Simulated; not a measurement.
cyanogen (C₂N₂), singlet, at a GFN2-xTB geometry; HF/6-31G*.

Here is a job for the program.
Input for the program:
```yaml
crystal:
  periodic: [false, false, false]
  atoms:
    - {symbol: N, position_ang: [-0.00000000, -0.00000000, -1.83510915]}
    - {symbol: C, position_ang: [-0.00000000, -0.00000000, -0.68909940]}
    - {symbol: C, position_ang: [0.00000000, 0.00000000, 0.68909940]}
    - {symbol: N, position_ang: [0.00000000, 0.00000000, 1.83510915]}
basis:
  gaussian:
    orbitals: 6-31G*
hamiltonian:
  xc: hf
```

It wrote (shortened):

```
Functional definition: HF
562 factors; integrals over basis functions are off by at most 7.7e-4 eV
mean field evaluation 1: about -5019.4439 eV, gradient 3.8e1 eV
mean field evaluation 2: about -5019.4489 eV, gradient 3.8e1 eV
mean field evaluation 4: about -5022.8908 eV, gradient 3.4e0 eV
mean field evaluation 8: about -5022.9528 eV, gradient 8.9e-5 eV
mean field -5022.95275760 eV, -184.5901091622 hartree, gradient 2.1e-5 eV, S^2 0.000000; 0 other end points of the search recorded, 0 dependent functions left out
reference -5022.95275760 eV, -184.5901091622 hartree; 13, 13 occupied and 47, 47 virtual orbitals, 562 factors
Total energy: -5022.95275760 eV, -184.5901091622 hartree
```
